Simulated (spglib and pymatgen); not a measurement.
A powder of CdBr$_{2}$ is hexagonal.

Simulated powder pattern, Mo Kα, λ = 0.71073 Å (kinematic, ideal powder, no thermal factors, no anomalous dispersion; the 18 strongest lines at most, above 1 %, up to 2θ = 45°):

| 2θ (°) | I/Imax (%) |
|---|---|
| 6.30 | 79 |
| 12.14 | 32 |
| 13.31 | 100 |
| 15.08 | 96 |
| 17.25 | 27 |
| 19.71 | 51 |
| 20.37 | 68 |
| 21.34 | 23 |
| 22.36 | 25 |
| 24.41 | 19 |
| 25.39 | 12 |
| 25.44 | 22 |
| 28.49 | 17 |
| 32.00 | 17 |
| 32.77 | 32 |
| 32.81 | 20 |
| 35.28 | 17 |
| 35.67 | 12 |

### Question
Assign Miller indices and find the cell.

### Answer
Centring P, a = 4.020 Å, b = 4.020 Å, c = 12.936 Å, α = 90.00°, β = 90.00°, γ = 120.00°. Lines: 6.30° (0002), 12.14° (1 0 -1 1), 13.31° (1 0 -1 2), 15.08° (1 0 -1 3), 17.25° (1 0 -1 4), 19.71° (1 0 -1 5), 20.37° (1 1 -2 0), 21.34° (1 1 -2 2), 22.36° (1 0 -1 6), 24.41° (2 0 -2 2), 25.39° (0008), 25.44° (2 0 -2 3), 28.49° (2 0 -2 5), 32.00° (2 1 -3 2), 32.77° (1 1 -2 8), 32.81° (2 1 -3 3), 35.28° (2 1 -3 5), 35.67° (3 0 -3 0). The structure behind the pattern has space group P6₃mc (No. 186); the lines alone need not fix it.

Coordinates from mp-27934 of the Materials Project (computed, not measured). (spglib and pymatgen; tolerance 0.01 Å.)
